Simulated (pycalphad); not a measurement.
CALPHAD calculation (pycalphad, COST 507 light-alloy database (1999)), 1 atm. The database dates from 1999; later assessments differ in places, in temperatures and in the compounds included. Kinetics are ignored, which matters at the lower temperatures.

**Al-10.8Zr (at.%): equilibrium cooling sequence**

```json
[
 {"T (K)": "1772.8", "phases above": "LIQUID", "phases below": "AL3ZR + LIQUID"},
 {"T (K)": "933.8", "phases above": "AL3ZR + LIQUID", "phases below": "AL3ZR + FCC_A1"}
]
```

Changes were sought between steps of 100 K, so a narrower field can be missed.

Database names, with the compositions (at.%) that they take in these runs: AL3ZR: Al 75 Zr 25. FCC_A1 is fcc.
